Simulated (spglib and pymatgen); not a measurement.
Simulated powder pattern, Cu Kα1, λ = 1.54056 Å (kinematic, ideal powder, no thermal factors, no anomalous dispersion; the 14 strongest lines at most, above 1 %, up to 2θ = 90°):

```
2θ (°)  I/Imax (%)
------  ----------
23.91           12
34.33           67
35.39           32
35.52          100
38.28           21
41.14           26
41.81           46
42.16           41
56.18           17
58.25           12
59.14           13
60.37           17
68.17           27
72.75           12
```

Question: Which structure gives this pattern?
A. HoBRh3, Pm-3m (No. 221), a = b = c = 4.1659 Å, α = β = γ = 90.00°
B. HoGeRh, Pnma (No. 62), a = 6.8783 Å, b = 4.2834 Å, c = 7.4983 Å, α = β = γ = 90.00°
C. Ho(GeRh)2, I4/mmm (No. 139), a = b = 4.1011 Å, c = 10.2593 Å, α = β = γ = 90.00°
D. EuGe3Rh, I4mm (No. 107), a = b = 4.4098 Å, c = 10.0700 Å, α = β = γ = 90.00°

Answer: B, HoGeRh, Pnma (No. 62), a = 6.8783 Å, b = 4.2834 Å, c = 7.4983 Å, α = β = γ = 90.00°

Other candidates: Ho(GeRh)2, DFT-relaxed, Materials Project mp-569650; EuGe3Rh, DFT-relaxed, Materials Project mp-1069658; HoBRh3, DFT-relaxed, Materials Project mp-3710.

Coordinates from mp-22670 of the Materials Project (computed, not measured). Worked out with spglib and pymatgen to 0.01 Å.
